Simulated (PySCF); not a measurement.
Gas-phase reaction: 3 O₂ + 2 SnH₃F ⇌ Sn(OH)₂ + SnF₂ + 2 H₂O₂

Computed with PySCF (xtb for GFN2) and rigid-rotor harmonic-oscillator thermochemistry at 1 bar. † marks an energy on the PBE0/def2-TZVP geometry and frequencies; other levels use their own. MP2 and CCSD(T) freeze the core. Open shells (unrestricted): O₂ (multiplicity 3); the rest are closed-shell singlets. GFN2 has no spin-polarisation term. Sn: scalar-relativistic def2 core potential, no spin-orbit coupling. SnH₃F, Sn(OH)₂: computed as isolated molecules; such fragments, hydroxides, amides, oligomers or adducts are transient or little studied in the gas. MP2 isn't extrapolated to the basis-set limit. CCSD(T) isn't extrapolated to the basis-set limit. Warning, point group unlike the PBE0 one: H₂O₂ (GFN2-xTB).

PBE0/def2-TZVP gives ΔH°(298 K) = -741 kJ.

What do MP2/def2-TZVPP†, CCSD(T)/def2-SVP†, GFN2-xTB give?

MP2/def2-TZVPP†: -878 kJ; CCSD(T)/def2-SVP†: -664 kJ; GFN2-xTB: -1789 kJ. For scale, ΔH°(298 K) is -741 kJ at this level, -797 kJ at ωB97M-V/def2-TZVP†, and runs from -1789 to -516 kJ over the 18 levels computed († marks an energy on the PBE0/def2-TZVP geometry).
